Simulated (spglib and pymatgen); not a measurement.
Space group Fd-3m, origin choice 1 (No. 227); a = 10.484 Å, b = 10.484 Å, c = 10.484 Å, α = 90.00°, β = 90.00°, γ = 90.00°

```json
[
 {"atom": "Nd", "site": "16c", "symmetry": ".-3m", "x": "0.1250", "y": "0.1250", "z": "0.1250"},
 {"atom": "Mo", "site": "16d", "symmetry": ".-3m", "x": "0.6250", "y": "0.6250", "z": "0.6250"},
 {"atom": "O", "site": "48f", "symmetry": "2.mm", "x": "0.0000", "y": "0.0000", "z": "0.2936"},
 {"atom": "O", "site": "8a", "symmetry": "-43m", "x": "0.0000", "y": "0.0000", "z": "0.0000"}
]
```

### Question
Decompose the zone-centre vibrations into irreducible representations and say which are IR or Raman active.

### Answer
Point group m-3m, 22 atoms in the primitive cell, 66 modes. Γ = A1g + Eg + 2T1g + 4T2g + 3A2u + 3Eu + 8T1u + 4T2u. Acoustic: T1u. IR active: 7T1u. Raman active: A1g + Eg + 4T2g. Silent: 2T1g + 3A2u + 3Eu + 4T2u. (Labels as in phonopy's character tables, standard setting.)

Coordinates from mp-33803 of the Materials Project (computed, not measured). Analysis: spglib and pymatgen, 0.01 Å.
